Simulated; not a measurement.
# Conductance against length: chain of 1 thiophene ring with isocyanide ends, between Au (111) faces with adatoms, and longer members

Aim: the decay constant of the conductance with molecular length.

Main program and level: unnamed code; DFT PBE, plane waves, PAW; relaxation of a junction, electrodes held but for their tips, in the first sound run; inputs show where later runs differ.

## 1. Starting point

The cell holds 85 atoms: 74 Au, 6 C, 2 N, 1 S and 2 H. Cell: a = 8.825 Å, b = 8.825 Å, c = 32.863 Å, α = 90.0°, β = 90.0°, γ = 60.0°. Electrodes: Au (111) 3x3 face with an adatom; the apex atoms were set 11.583 Å apart; the free molecule is [C-]#[N+]c1ccc([N+]#[C-])s1. Regions: lower lead, 37 atoms (37 Au); bridge, 11 atoms (6 C, 2 N, 1 S and 2 H); upper lead, 37 atoms (37 Au). The structure is stacked along c, and the current runs across the ab planes.

## 2. Relaxing the junction, 85 atoms, molecule oligothiophene 1, isocyanide ends, units 1

The bridge and the electrodes' tips relax, while 72 atoms stay at the lead's spacing, so that the ends still repeat as a lead.

input.yaml

```yaml
crystal:
  lattice:
    - [8.8246926292, 0.0, 0.0]
    - [4.4123463146, 7.6424079975, 0.0]
    - [0.0, 0.0, 32.8630356646]
  atoms:
    - { symbol: Au, position: [0.722222222, 0.722222222, 0.0] }
    - { symbol: Au, position: [0.722222222, 0.055555556, 0.0] }
    - { symbol: Au, position: [0.722222222, 0.388888889, 0.0] }
    - { symbol: Au, position: [0.055555556, 0.722222222, 0.0] }
    - { symbol: Au, position: [0.055555556, 0.055555556, 0.0] }
    - { symbol: Au, position: [0.055555556, 0.388888889, 0.0] }
    - { symbol: Au, position: [0.388888889, 0.722222222, 0.0] }
    - { symbol: Au, position: [0.388888889, 0.055555556, 0.0] }
    - { symbol: Au, position: [0.388888889, 0.388888889, 0.0] }
    - { symbol: Au, position: [0.833333333, 0.833333333, 0.073084457] }
    - { symbol: Au, position: [0.833333333, 0.166666667, 0.073084457] }
    - { symbol: Au, position: [0.833333333, 0.5, 0.073084457] }
    - { symbol: Au, position: [0.166666667, 0.833333333, 0.073084457] }
    - { symbol: Au, position: [0.166666667, 0.166666667, 0.073084457] }
    - { symbol: Au, position: [0.166666667, 0.5, 0.073084457] }
    - { symbol: Au, position: [0.5, 0.833333333, 0.073084457] }
    - { symbol: Au, position: [0.5, 0.166666667, 0.073084457] }
    - { symbol: Au, position: [0.5, 0.5, 0.073084457] }
    - { symbol: Au, position: [0.944444444, 0.944444444, 0.146168914] }
    - { symbol: Au, position: [0.944444444, 0.277777778, 0.146168914] }
    - { symbol: Au, position: [0.944444444, 0.611111111, 0.146168914] }
    - { symbol: Au, position: [0.277777778, 0.944444444, 0.146168914] }
    - { symbol: Au, position: [0.277777778, 0.277777778, 0.146168914] }
    - { symbol: Au, position: [0.277777778, 0.611111111, 0.146168914] }
    - { symbol: Au, position: [0.611111111, 0.944444444, 0.146168914] }
    - { symbol: Au, position: [0.611111111, 0.277777778, 0.146168914] }
    - { symbol: Au, position: [0.611111111, 0.611111111, 0.146168914] }
    - { symbol: Au, position: [0.055555556, 0.055555556, 0.219253371] }
    - { symbol: Au, position: [0.055555556, 0.388888889, 0.219253371] }
    - { symbol: Au, position: [0.055555556, 0.722222222, 0.219253371] }
    - { symbol: Au, position: [0.388888889, 0.055555556, 0.219253371] }
    - { symbol: Au, position: [0.388888889, 0.388888889, 0.219253371] }
    - { symbol: Au, position: [0.388888889, 0.722222222, 0.219253371] }
    - { symbol: Au, position: [0.722222222, 0.055555556, 0.219253371] }
    - { symbol: Au, position: [0.722222222, 0.388888889, 0.219253371] }
    - { symbol: Au, position: [0.722222222, 0.722222222, 0.219253371] }
    - { symbol: Au, position: [0.5, 0.5, 0.287221916] }
    - { symbol: C, position: [0.546156905, 0.500000003, 0.347898701] }
    - { symbol: "N", position: [0.572715525, 0.500000005, 0.382812039] }
    - { symbol: C, position: [0.607589701, 0.499999996, 0.426505469] }
    - { symbol: C, position: [0.752849694, 0.499999989, 0.441726309] }
    - { symbol: C, position: [0.752849688, 0.500000005, 0.485189234] }
    - { symbol: C, position: [0.607589697, 0.500000005, 0.500410073] }
    - { symbol: S, position: [0.472887882, 0.499999982, 0.463457771] }
    - { symbol: "N", position: [0.572715514, 0.500000016, 0.544103504] }
    - { symbol: C, position: [0.546156898, 0.50000001, 0.579016842] }
    - { symbol: H, position: [0.853530441, 0.499999987, 0.422846005] }
    - { symbol: H, position: [0.85353043, 0.500000016, 0.504069538] }
    - { symbol: Au, position: [0.5, 0.5, 0.639693627] }
    - { symbol: Au, position: [0.277777778, 0.277777778, 0.707662172] }
    - { symbol: Au, position: [0.277777778, 0.611111111, 0.707662172] }
    - { symbol: Au, position: [0.277777778, 0.944444444, 0.707662172] }
    - { symbol: Au, position: [0.611111111, 0.277777778, 0.707662172] }
    - { symbol: Au, position: [0.611111111, 0.611111111, 0.707662172] }
    - { symbol: Au, position: [0.611111111, 0.944444444, 0.707662172] }
    - { symbol: Au, position: [0.944444444, 0.277777778, 0.707662172] }
    - { symbol: Au, position: [0.944444444, 0.611111111, 0.707662172] }
    - { symbol: Au, position: [0.944444444, 0.944444444, 0.707662172] }
    - { symbol: Au, position: [0.388888889, 0.388888889, 0.780746629] }
    - { symbol: Au, position: [0.388888889, 0.722222222, 0.780746629] }
    - { symbol: Au, position: [0.388888889, 0.055555556, 0.780746629] }
    - { symbol: Au, position: [0.722222222, 0.388888889, 0.780746629] }
    - { symbol: Au, position: [0.722222222, 0.722222222, 0.780746629] }
    - { symbol: Au, position: [0.722222222, 0.055555556, 0.780746629] }
    - { symbol: Au, position: [0.055555556, 0.388888889, 0.780746629] }
    - { symbol: Au, position: [0.055555556, 0.722222222, 0.780746629] }
    - { symbol: Au, position: [0.055555556, 0.055555556, 0.780746629] }
    - { symbol: Au, position: [0.5, 0.5, 0.853831086] }
    - { symbol: Au, position: [0.5, 0.833333333, 0.853831086] }
    - { symbol: Au, position: [0.5, 0.166666667, 0.853831086] }
    - { symbol: Au, position: [0.833333333, 0.5, 0.853831086] }
    - { symbol: Au, position: [0.833333333, 0.833333333, 0.853831086] }
    - { symbol: Au, position: [0.833333333, 0.166666667, 0.853831086] }
    - { symbol: Au, position: [0.166666667, 0.5, 0.853831086] }
    - { symbol: Au, position: [0.166666667, 0.833333333, 0.853831086] }
    - { symbol: Au, position: [0.166666667, 0.166666667, 0.853831086] }
    - { symbol: Au, position: [0.611111111, 0.611111111, 0.926915543] }
    - { symbol: Au, position: [0.611111111, 0.944444444, 0.926915543] }
    - { symbol: Au, position: [0.611111111, 0.277777778, 0.926915543] }
    - { symbol: Au, position: [0.944444444, 0.611111111, 0.926915543] }
    - { symbol: Au, position: [0.944444444, 0.944444444, 0.926915543] }
    - { symbol: Au, position: [0.944444444, 0.277777778, 0.926915543] }
    - { symbol: Au, position: [0.277777778, 0.611111111, 0.926915543] }
    - { symbol: Au, position: [0.277777778, 0.944444444, 0.926915543] }
    - { symbol: Au, position: [0.277777778, 0.277777778, 0.926915543] }
kpoints:
  mp_grid: { grid: [2, 2, 1] }
scf:
  occupations: { method: fermi_dirac, width: 0.1 }
hamiltonian:
  xc: pbe
relax:
  constraints:
    - { sites: [0, 1, 2, 3, 4, 5, 6, 7, 8, 9, 10, 11, 12, 13, 14, 15, 16, 17, 18, 19, 20, 21, 22, 23, 24, 25, 26, 27, 28, 29, 30, 31, 32, 33, 34, 35, 49, 50, 51, 52, 53, 54, 55, 56, 57, 58, 59, 60, 61, 62, 63, 64, 65, 66, 67, 68, 69, 70, 71, 72, 73, 74, 75, 76, 77, 78, 79, 80, 81, 82, 83, 84] }
  f_tol: 0.05
  max_steps: 35
```

The run is started by

```bash
$ dft run input.yaml --threads 16 --pin off --max-ram 61440MiB --backend cuda --events-out ev --progress --plain --runs-dir out --max-vram 78GiB
```

Numbers of over 12 decimals in the logs are rounded to 6 here.

What it wrote:

```text
Engine: dft, aarch64-unknown-linux-gnu
Pseudopotentials: kind: paw
Pseudopotential: Au, paw, valence charge 19, recommended cutoff 420 eV (normal), Au.paw
Pseudopotential: C, paw, valence charge 4, recommended cutoff 420 eV (normal), C.paw
Pseudopotential: N, paw, valence charge 5, recommended cutoff 420 eV (normal), N.paw
Pseudopotential: S, paw, valence charge 6, recommended cutoff 420 eV (normal), S.paw
Pseudopotential: H, paw, valence charge 1, recommended cutoff 420 eV (normal), H.paw
Functional definition: PBE
  parameter kappa = 0.804
  parameter beta = 0.066725
  exchange = pbe_x(kappa = kappa, mu = beta*pi^2/3)
  correlation = pbe_c(beta = beta)
[...]
Crystal: 85 atoms, lattice volume = 2216.346 Å³
Basis set: ecut = 420 eV, 43339 PW (Γ), exchange–correlation on 120×120×450 points (8 copies of the dense FFT grid, shifted against one another)
Bands: 869, of which v1, the nominal top of the filled ones, is band 724 counted from 1 (723 counted from 0)
Symmetry: 2 space group operations
Space group: C2 (ITA 5), of the structure as read, at distance tolerance 1.3e-4 Å
k-points: 3 of 4
Non-local potential: Au, projectors of the file, l = 0: 3, l = 1: 2, l = 2: 2, l = 3: 1
Non-local potential: C, projectors of the file, l = 0: 2, l = 1: 2, l = 2: 1
Non-local potential: N, projectors of the file, l = 0: 2, l = 1: 2, l = 2: 1
Non-local potential: S, projectors of the file, l = 0: 2, l = 1: 2, l = 2: 2
Non-local potential: H, projectors of the file, l = 0: 2, l = 1: 1
PAW form: soft (Blöchl's): semilocal exchange-correlation on the pseudo side does not see the compensation charge
PAW one-centre angular grid: Au, 590 points (default); XC on 64 Gauss nodes
PAW one-centre angular grid: C, 110 points (default); XC on 64 Gauss nodes
PAW one-centre angular grid: N, 110 points (default); XC on 64 Gauss nodes
PAW one-centre angular grid: S, 110 points (default); XC on 64 Gauss nodes
PAW one-centre angular grid: H, 110 points (default); XC on 64 Gauss nodes
Initial density: superposition of atomic densities (neutral atoms: chi_scale 0, normalization atom), corrected by the library's trained network
Initial wavefunctions: pseudopotential atomic-orbital guess
[...]
Functional: x = pbe(κ = 0.804, μ = 0.219515), c = pbe(β = 0.066725)
SCF iter   1: F=—  HF=-976245.373372 eV  |F-HF|=—  |Δ(HF+E_count)|=         —  Δρ=4.27e-3  dr2=9.18e0  ethr=1.77e-3  ⟨swp⟩=6.0  Hψ=10083  notcnv=0  defer=23
preconditioner: auto → LDOS  [metal: Δε(μ)=0.100 eV  Ē_g=9.042 eV  σ=0.100 eV  W_gap=0.24  n_scr=638 (ndim 8)  ℏωp=23.1 eV  f_vac=0.333  D(μ)=39.49/eV (n_scr^D=228)  β→1.0]
SCF iter   2: F=—  HF=-976246.199866 eV  |F-HF|=—  |Δ(HF+E_count)|=   8.26e-1  Δρ=9.57e-3  dr2=2.62e1  ethr=6.34e-4  ⟨swp⟩=3.0  Hψ=4406  notcnv=0  defer=295  recentre
[...]
SCF iter  10: F=-976244.859860 eV  HF=-976244.859885 eV  |F-HF|=2.53e-5  |Δ(HF+E_count)|=   7.85e-6  Δρ=1.06e-5  dr2=2.60e-5  ethr=4.32e-9  ⟨swp⟩=2.0  Hψ=7182  notcnv=0
SCF 1 converged in 10 iterations: F = -976244.859860 eV  dr2 = 2.60e-5
  greatest PAW one-centre occupation: 1.000 electrons in one spin orbital (limit 2), on the Au atom at site 50 (counted from 0), in its partial waves of l = 0
relax step   1: F+E_penalty+E_count = -976244.85985975 eV  Δ(F+E_penalty+E_count) = +0.000e0 eV  max|allowed force component| = 4.243e0 eV/Å  Δτ_max = 0.0000 Å  (10 SCF iters, dr2 threshold 6.25e-5 eV, accepted)
[...]
preconditioner: auto → LDOS  [metal: Δε(μ)=0.043 eV  Ē_g=8.927 eV  σ=0.100 eV  W_gap=0.11  n_scr=638 (ndim 8)  ℏωp=23.1 eV  f_vac=0.333  D(μ)=40.02/eV (n_scr^D=228)  β→1.0]
[...]
SCF 2 converged in 6 iterations: F = -976245.242403 eV  dr2 = 9.24e-5
relax step   2: F+E_penalty+E_count = -976245.24240274 eV  Δ(F+E_penalty+E_count) = -3.825e-1 eV  max|allowed force component| = 2.554e0 eV/Å  Δτ_max = 0.1145 Å  (6 SCF iters, dr2 threshold 1.00e-4 eV, accepted)
[...]
SCF 3 converged in 7 iterations: F = -976245.418361 eV  dr2 = 2.02e-5
relax step   3: F+E_penalty+E_count = -976245.41836107 eV  Δ(F+E_penalty+E_count) = -1.760e-1 eV  max|allowed force component| = 4.485e-1 eV/Å  Δτ_max = 0.1948 Å  (7 SCF iters, dr2 threshold 1.00e-4 eV, accepted)
[...]
SCF 4 converged in 6 iterations: F = -976245.434050 eV  dr2 = 5.98e-6
[...]
SCF 5 converged in 5 iterations: F = -976245.437399 eV  dr2 = 4.02e-6
[...]
SCF 6 converged in 5 iterations: F = -976245.439230 eV  dr2 = 4.39e-6
[...]
SCF 7 converged in 7 iterations: F = -976245.442236 eV  dr2 = 2.29e-7
[...]
SCF 8 converged in 7 iterations: F = -976245.443121 eV  dr2 = 7.55e-9
[...]
SCF 9 converged in 7 iterations: F = -976245.443181 eV  dr2 = 7.20e-9
[...]
SCF 10 converged in 4 iterations: F = -976245.443144 eV  dr2 = 1.31e-6
[...]
SCF 11 converged in 3 iterations: F = -976245.443145 eV  dr2 = 7.78e-8
[...]
SCF converged after 3 iterations
[...]
- { symbol: Au, position: [0.611111, 0.277778, 0.146169] }
    - { symbol: Au, position: [0.611111111, 0.611111, 0.146169] }
    - { symbol: Au, position: [0.055556, 0.055556, 0.219253] }
    - { symbol: Au, position: [0.055556, 0.388888889, 0.219253] }
    - { symbol: Au, position: [0.055556, 0.722222, 0.219253] }
    - { symbol: Au, position: [0.388889, 0.055556, 0.219253] }
    - { symbol: Au, position: [0.388889, 0.388888889, 0.219253] }
    - { symbol: Au, position: [0.388889, 0.722222, 0.219253] }
    - { symbol: Au, position: [0.722222222, 0.055556, 0.219253] }
    - { symbol: Au, position: [0.722222, 0.388888889, 0.219253] }
    - { symbol: Au, position: [0.722222, 0.722222, 0.219253] }
    - { symbol: Au, position: [0.498097, 0.502832, 0.288728] }
    - { symbol: C, position: [0.507866, 0.501311, 0.349009] }
    - { symbol: N, position: [0.521643, 0.500958, 0.385043] }
    - { symbol: C, position: [0.556241, 0.500394, 0.425312] }
    - { symbol: C, position: [0.701136, 0.500009, 0.442102] }
    - { symbol: C, position: [0.701146, 0.499991, 0.484814] }
    - { symbol: C, position: [0.556635, 0.499606, 0.501603] }
    - { symbol: S, position: [0.416541, 0.500000, 0.463458] }
    - { symbol: N, position: [0.522601, 0.499042, 0.541872] }
    - { symbol: C, position: [0.509177, 0.498689, 0.577907] }
    - { symbol: H, position: [0.803037, 0.499158, 0.423332] }
    - { symbol: H, position: [0.802195, 0.500842, 0.503584] }
    - { symbol: Au, position: [0.500929, 0.497168, 0.638187] }
    - { symbol: Au, position: [0.277778, 0.277778, 0.707662] }
    - { symbol: Au, position: [0.277777778, 0.611111, 0.707662] }
    - { symbol: Au, position: [0.277778, 0.944444444, 0.707662] }
    - { symbol: Au, position: [0.611111, 0.277778, 0.707662] }
    - { symbol: Au, position: [0.611111111, 0.611111, 0.707662] }
    - { symbol: Au, position: [0.611111, 0.944444444, 0.707662] }
    - { symbol: Au, position: [0.944444444, 0.277778, 0.707662] }
    - { symbol: Au, position: [0.944444, 0.611111, 0.707662] }
    - { symbol: Au, position: [0.944444, 0.944444444, 0.707662] }
    - { symbol: Au, position: [0.388889, 0.388888889, 0.780747] }
    - { symbol: Au, position: [0.388889, 0.722222, 0.780747] }
    - { symbol: Au, position: [0.388889, 0.055556, 0.780747] }
    - { symbol: Au, position: [0.722222, 0.388888889, 0.780747] }
    - { symbol: Au, position: [0.722222, 0.722222, 0.780747] }
    - { symbol: Au, position: [0.722222222, 0.055556, 0.780747] }
    - { symbol: Au, position: [0.055556, 0.388888889, 0.780747] }
    - { symbol: Au, position: [0.055556, 0.722222, 0.780747] }
    - { symbol: Au, position: [0.055556, 0.055556, 0.780747] }
    - { symbol: Au, position: [0.500000, 0.5, 0.853831] }
    - { symbol: Au, position: [0.5, 0.833333333, 0.853831] }
    - { symbol: Au, position: [0.500000, 0.166667, 0.853831] }
    - { symbol: Au, position: [0.833333, 0.5, 0.853831] }
    - { symbol: Au, position: [0.833333, 0.833333333, 0.853831] }
    - { symbol: Au, position: [0.833333333, 0.166667, 0.853831] }
    - { symbol: Au, position: [0.166666667, 0.5, 0.853831] }
    - { symbol: Au, position: [0.166667, 0.833333333, 0.853831] }
    - { symbol: Au, position: [0.166667, 0.166667, 0.853831] }
    - { symbol: Au, position: [0.611111111, 0.611111, 0.926916] }
    - { symbol: Au, position: [0.611111, 0.944444444, 0.926916] }
    - { symbol: Au, position: [0.611111, 0.277778, 0.926916] }
    - { symbol: Au, position: [0.944444, 0.611111, 0.926916] }
    - { symbol: Au, position: [0.944444, 0.944444444, 0.926916] }
    - { symbol: Au, position: [0.944444444, 0.277778, 0.926916] }
    - { symbol: Au, position: [0.277777778, 0.611111, 0.926916] }
    - { symbol: Au, position: [0.277778, 0.944444444, 0.926916] }
    - { symbol: Au, position: [0.277778, 0.277778, 0.926916] }
```

Wall time 20 s (1 × NVIDIA GB200 with 16 threads of Arm Neoverse V2, shared host); peak memory 1.9 GiB; 57 s of CPU time.

The steps of the relaxation:

```tsv
step	energy less that of the first step (eV)	largest force component (eV/Å)
1	0.0000	4.2432
2	-0.3825	2.5543
3	-0.5585	0.4485
4	-0.5742	0.2700
5	-0.5775	0.1386
6	-0.5794	0.1028
7	-0.5824	0.0662
8	-0.5833	0.0597
9	-0.5833	0.0597
10	-0.5833	0.0393
11	-0.5833	0.0396
```

Forces are held to the 2 operations that the run works with; a distortion that breaks them can't arise in this run.

The atoms that moved most (Å):

```tsv
atom	dx	dy	dz	length
S44	-0.497	0.000	0.000	0.497
C42	-0.456	0.000	-0.012	0.456
C41	-0.456	0.000	0.012	0.456
C43	-0.451	-0.003	0.039	0.453
C40	-0.451	0.003	-0.039	0.453
N39	-0.446	0.007	0.073	0.453
N45	-0.446	-0.007	-0.073	0.453
H48	-0.449	0.006	-0.016	0.450
```

This step gave:

```yaml
energy_at_zero_smearing: -976244.8254 eV
```

The largest force component on a free atom ends at 0.040 eV/Å, under the limit of 0.05. The apex atoms end 11.48 Å apart, and their nearest bridge atoms lie at 1.98 Å (Au–C) and 1.98 Å (Au–C).

(Part 1 of 5 ends here.)

[Logs are printed without paths, hosts, clocks, repeated set-up lines and the standing remarks that a program may print on its own settings, such as how far it seeks lower states.]

[Hosts, paths, dates, database ids (printed as entryN), source tags and the programs' standing remarks are cut or masked in the printed files.]
